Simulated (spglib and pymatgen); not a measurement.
```yaml
crystal:
  lattice:
    - [7.38498, 0.00000, 0.00000]
    - [-3.69249, 6.39558, 0.00000]
    - [0.00000, 0.00000, 5.20530]
  atoms:
    - { symbol: Ba, position: [0.33333, 0.66667, 0.75000] }
    - { symbol: Ba, position: [0.66667, 0.33333, 0.25000] }
    - { symbol: Hg, position: [0.14617, 0.29235, 0.25000] }
    - { symbol: Hg, position: [0.85383, 0.70765, 0.75000] }
    - { symbol: Hg, position: [0.85383, 0.14617, 0.75000] }
    - { symbol: Hg, position: [0.14617, 0.85383, 0.25000] }
    - { symbol: Hg, position: [0.70765, 0.85383, 0.25000] }
    - { symbol: Hg, position: [0.29235, 0.14617, 0.75000] }
```

Give the reciprocal lattice vectors (with 2π) and the volume of the Brillouin zone.

rows in 1/Å:
```
0.8508  0.4912  0.0000
0.0000  0.9824  0.0000
0.0000  0.0000  1.2071
```

Zone volume 1.009 Å⁻³.

Reduce the Γ-centred 5×5×7 Monkhorst–Pack mesh by symmetry and time reversal: how many points are left?

20 of 175.

Coordinates from mp-867770 of the Materials Project (computed, not measured). Worked out with spglib and pymatgen to 0.01 Å.
